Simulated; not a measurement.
Species: C10H12Si, SMILES `C=C/C(=C/[SiH3])c1ccccc1` (C–C–C–C torsion -174°, C–C–C–C torsion -118°) (charge 0, multiplicity 1).

Task: Give a relaxed geometry from B3LYP-D3(BJ)/def2-SVP.

Result: Several could match; the one computed here: the end point of this relaxation, one of several conformers (outside a Z-matrix the atoms follow the SMILES, hydrogens last).
Cartesian coordinates (Å) in one orientation:
```xyz
23

C     -1.497    -2.388    -1.199
C     -2.030    -1.225    -0.791
C     -1.305    -0.111    -0.163
C     -1.980     0.963     0.320
Si    -1.240     2.512     1.071
C      0.182    -0.196    -0.056
C      0.986    -0.258    -1.206
C      2.377    -0.292    -1.098
C      2.986    -0.278     0.161
C      2.195    -0.227     1.311
C      0.803    -0.186     1.202
H     -2.122    -3.164    -1.647
H     -0.431    -2.603    -1.091
H     -3.108    -1.065    -0.908
H     -3.074     0.934     0.225
H     -1.038     2.382     2.547
H      0.070     2.852     0.448
H     -2.198     3.636     0.852
H      0.513    -0.263    -2.191
H      2.991    -0.328    -2.002
H      4.075    -0.306     0.244
H      2.663    -0.220     2.298
H      0.185    -0.155     2.102
```
